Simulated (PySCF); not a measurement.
Gas-phase reaction: 2 AlF2 + 3 O + Al2O → 4 AlOF

Energies from PySCF, thermal terms from the rigid-rotor harmonic-oscillator model, ideal gas at 1 bar. Table values come from the NASA 1993 polynomials. After a fit of one offset per element over all species, the range-separated, M06-2X, PBE0/def2-QZVP and CCSD(T)/def2-TZVPP enthalpies, where run, lie to one side of the table for AlF2 (+60 kJ/mol), Al2O (-34 kJ/mol), AlOF (+153 kJ/mol): a fault of the table's entry, another state or a shared error of the levels is possible; this was not checked at source. † marks an energy on the PBE0/def2-TZVP geometry and frequencies. Open shells (unrestricted): AlF2 (multiplicity 2), O (multiplicity 3); the rest are closed-shell singlets. Spin-orbit splitting is ignored; it lowers the true energy and changes the entropy of O. For this reaction the table lies outside the span of B3LYP, CCSD(T), M06-2X, MP2, PBE0, r2SCAN, ωB97M-V, ωB97X-V in their largest bases here; which side is off was not settled. The table's entry may be an old estimate for AlF2, Al2O, AlOF (not checked at source).

ωB97M-V/def2-TZVP† gives ΔH°(298 K) = -1001.6 kJ.

Problem. What does ωB97X-V/def2-TZVP† give, and where does the table lie?

Solution. ωB97X-V/def2-TZVP†: -991.0 kJ. Table: -1539.6 kJ.
